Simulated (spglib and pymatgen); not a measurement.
## KBa3(BiO3)4: a form to analyse

```cif
data_Ba3Bi4KO12
_chemical_formula_sum 'K1 Ba3 Bi4 O12'
_space_group_name_H-M_alt 'Pmm2'
_space_group_IT_number 25
_space_group_name_Hall 'P 2 -2'
_cell_length_a 6.17410
_cell_length_b 8.75079
_cell_length_c 6.25042
_cell_angle_alpha 90.000
_cell_angle_beta 90.000
_cell_angle_gamma 90.000
loop_
_atom_site_label
_atom_site_type_symbol
_atom_site_symmetry_multiplicity
_atom_site_Wyckoff_symbol
_atom_site_fract_x
_atom_site_fract_y
_atom_site_fract_z
_atom_site_occupancy
K1 K 1 d 0.50000 0.50000 0.99660 1
Ba1 Ba 1 a 0.00000 0.00000 0.50450 1
Ba2 Ba 1 c 0.50000 0.00000 0.00190 1
Ba3 Ba 1 b 0.00000 0.50000 0.50060 1
Bi1 Bi 2 g 0.00000 0.25250 0.00080 1
Bi2 Bi 2 h 0.50000 0.25150 0.49960 1
O1 O 1 a 0.00000 0.00000 0.96320 1
O2 O 1 d 0.50000 0.50000 0.45730 1
O3 O 1 b 0.00000 0.50000 0.04330 1
O4 O 1 c 0.50000 0.00000 0.54590 1
O5 O 4 i 0.24660 0.26300 0.73840 1
O6 O 4 i 0.25020 0.22120 0.25810 1
```

**Question.** List the strongest reflections for Fe Kα radiation (λ = 1.93735 Å).

**Answer.** Simulated powder pattern, Fe Kα, λ = 1.93735 Å (kinematic, ideal powder, no thermal factors, no anomalous dispersion; the 30 strongest lines at most, above 1 %, up to 2θ = 90°):

| 2θ (°) | I/Imax (%) | hkl |
|---|---|---|
| 12.71 | 1.5 | (010) |
| 22.14 | 1.0 | (110) |
| 25.48 | 17 | (101) |
| 25.58 | 8.4 | (020) |
| 28.57 | 1.3 | (111) |
| 36.11 | 25 | (002) |
| 36.42 | 100 | (121) |
| 36.58 | 25 | (200) |
| 52.34 | 27 | (202) |
| 52.56 | 13 | (040) |
| 58.77 | 1.9 | (103) |
| 59.14 | 4.0 | (222) |
| 59.29 | 3.9 | (141) |
| 59.41 | 2.0 | (301) |
| 65.14 | 21 | (123) |
| 65.43 | 10 | (042) |
| 65.73 | 10 | (240) |
| 65.74 | 20 | (321) |
| 76.62 | 4.4 | (004) |
| 77.36 | 17 | (242) |
| 77.74 | 4.5 | (400) |
| 82.74 | 1.6 | (143) |
| 83.29 | 1.7 | (341) |
| 88.02 | 4.9 | (204) |
| 88.48 | 10 | (323) |
| 88.83 | 10.0 | (161) |
| 88.84 | 5.0 | (402) |

Structure: Materials Project mp-1223500, relaxed with DFT. By spglib and pymatgen, symprec 0.01 Å.
